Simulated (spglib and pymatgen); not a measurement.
# BaFeO3 in Pm-3m

Space group Pm-3m (No. 221); a = 3.9516 Å, b = 3.9516 Å, c = 3.9516 Å, α = 90.00°, β = 90.00°, γ = 90.00°

| atom | site | symmetry | x | y | z |
|---|---|---|---|---|---|
| Ba | 1a | m-3m | 0.0000 | 0.0000 | 0.0000 |
| Fe | 1b | m-3m | 0.5000 | 0.5000 | 0.5000 |
| O | 3c | 4/mm.m | 0.0000 | 0.5000 | 0.5000 |

In a 2×2×2 supercell of the conventional cell, repeated periodically, the Ba atom at (0.0000, 0.0000, 0.0000) of the first cell is replaced by Sc; no atom relaxes.

Question: What space group results, and how do the sites split?

Answer: Cubic, point group m-3m (order 48, from 48), Pearson symbol cP40. Geometry alone; nothing is said of energy. Sites in one of the equivalent settings:

Space group Pm-3m (No. 221); a = b = c = 7.903 Å, α = β = γ = 90.00°

```json
[
 {"atom": "Sc", "site": "1a", "symmetry": "m-3m", "x": "0.0000", "y": "0.0000", "z": "0.0000"},
 {"atom": "Ba", "site": "3d", "symmetry": "4/mm.m", "x": "0.0000", "y": "0.0000", "z": "0.5000"},
 {"atom": "Ba", "site": "3c", "symmetry": "4/mm.m", "x": "0.0000", "y": "0.5000", "z": "0.5000"},
 {"atom": "Ba", "site": "1b", "symmetry": "m-3m", "x": "0.5000", "y": "0.5000", "z": "0.5000"},
 {"atom": "Fe", "site": "8g", "symmetry": ".3m", "x": "0.2500", "y": "0.2500", "z": "0.2500"},
 {"atom": "O", "site": "12i", "symmetry": "m.m2", "x": "0.0000", "y": "0.2500", "z": "0.2500"},
 {"atom": "O", "site": "12j", "symmetry": "m.m2", "x": "0.2500", "y": "0.2500", "z": "0.5000"}
]
```

The structure is the DFT-relaxed one (GGA, GGA+U or r2SCAN) of Materials Project entry mp-19035. Worked out with spglib and pymatgen to 0.01 Å.
